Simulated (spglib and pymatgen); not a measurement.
Simulated powder pattern, Fe Kα, λ = 1.93735 Å (kinematic, ideal powder, no thermal factors, no anomalous dispersion; the 14 strongest lines at most, above 1 %, up to 2θ = 90°):

```csv
2θ (°),I/Imax (%)
13.12,10
14.26,28
31.72,12
34.23,10.0
36.57,100
42.14,7.1
43.33,5.7
45.85,5.9
52.18,33
53.18,33
66.26,16
77.72,11
88.30,11
89.89,13
```

Question: To which candidate does the pattern belong?
A. TbFeGe2, Cmcm (No. 63), a = 4.1724 Å, b = 16.3165 Å, c = 4.3042 Å, α = β = γ = 90.00°
B. Tb3FeB7, Cmcm (No. 63), a = 3.4220 Å, b = 15.7772 Å, c = 9.3372 Å, α = β = γ = 90.00°
C. Tb6OsI10, P-1 (No. 2), a = 7.7372 Å, b = 9.6738 Å, c = 9.7070 Å, α = 107.35°, β = 96.92°, γ = 105.03°
D. Tb7FeI12, R-3, hexagonal axes (No. 148), a = b = 15.6069 Å, c = 10.8896 Å, α = β = 90.00°, γ = 120.00°

Answer: D, Tb7FeI12, R-3, hexagonal axes (No. 148), a = b = 15.6069 Å, c = 10.8896 Å, α = β = 90.00°, γ = 120.00°

Other candidates: Tb6OsI10, DFT-relaxed, Materials Project mp-1205323; Tb3FeB7, DFT-relaxed, Materials Project mp-972235; TbFeGe2, DFT-relaxed, Materials Project mp-1078707.

The structure is the DFT-relaxed one (GGA, GGA+U or r2SCAN) of Materials Project entry mp-1105605. By spglib and pymatgen, symprec 0.01 Å.
